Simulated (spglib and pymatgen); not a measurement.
Dy(NiB)2: one structure

Space group C2/c (No. 15); a = 8.369 Å, b = 5.242 Å, c = 6.807 Å, α = γ = 90.00°, β = 126.87°

```tsv
atom	site	symmetry	x	y	z
Dy	4e	2	0.0000	0.1200	0.2500
Ni	8f	1	0.3750	0.0953	0.3003
B	8f	1	0.1708	0.3266	0.0257
```

### Question
Which reflections appear in the electron diffraction pattern down [211]?

### Answer
one of each Friedel pair, out to 0.98 1/Å (kinematic intensities, thin crystal, no double diffraction; above 0.5 % of the strongest):

| hkl | g (1/Å) | d (Å) | I (%) |
|---|---|---|---|
| 1 -1 -1 | 0.244 | 4.099 | 2.0 |
| 2 -2 -2 | 0.488 | 2.050 | 3.3 |
| 1 1 -3 | 0.513 | 1.948 | 57 |
| 0 2 -2 | 0.530 | 1.888 | 19 |
| 1 -3 1 | 0.645 | 1.549 | 1.3 |
| 3 -3 -3 | 0.732 | 1.366 | 100 |
| 3 -1 -5 | 0.766 | 1.306 | 25 |
| 2 -4 0 | 0.819 | 1.220 | 23 |
| 4 -4 -4 | 0.976 | 1.025 | 8.0 |

Coordinates from mp-1079900 of the Materials Project (computed, not measured). Analysis: spglib and pymatgen, 0.01 Å.
